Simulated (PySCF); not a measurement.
SMILES C[SiH](C#C[Si](O)(C)O)C (GFN2-xTB optimised geometry):

```
21

Si    -2.431    -3.050     3.927
C     -1.294    -4.555     4.176
C     -4.215    -3.615     3.583
C     -1.825    -2.092     2.458
C     -1.437    -1.485     1.485
Si    -0.814    -0.549     0.000
C      1.080    -0.549     0.000
O     -1.477     0.951     0.000
O     -1.294    -1.236    -1.390
H     -2.389    -2.169     5.110
H     -1.613    -5.158     5.022
H     -1.288    -5.195     3.298
H     -0.271    -4.243     4.360
H     -4.269    -4.235     2.692
H     -4.616    -4.192     4.411
H     -4.870    -2.763     3.428
H      1.466    -1.549    -0.166
H      1.477    -0.197     0.948
H      1.473     0.091    -0.785
H     -1.316     1.549     0.723
H     -2.162    -1.046    -1.735
```

Computed with PBE0/def2-SVP in PySCF 2.14.0.

Task: What are the frontier orbital energies and the dipole moment?

Result: HOMO-2 -8.48 eV, HOMO-1 -7.81 eV, HOMO -7.76 eV, LUMO -0.08 eV, LUMO+1 0.02 eV; dipole moment 1.27 D.

Meta-Löwdin charges at PBE0/def2-SVP: Si1 0.76, C2 -0.55, C3 -0.54, C4 -0.26, C5 -0.30, Si6 1.26, C7 -0.58, O8 -0.72, O9 -0.71, H10 -0.11, H11 0.12, H12 0.12, H13 0.12, H14 0.12, H15 0.12, H16 0.12, H17 0.13, H18 0.12, H19 0.12, H20 0.34, H21 0.34.
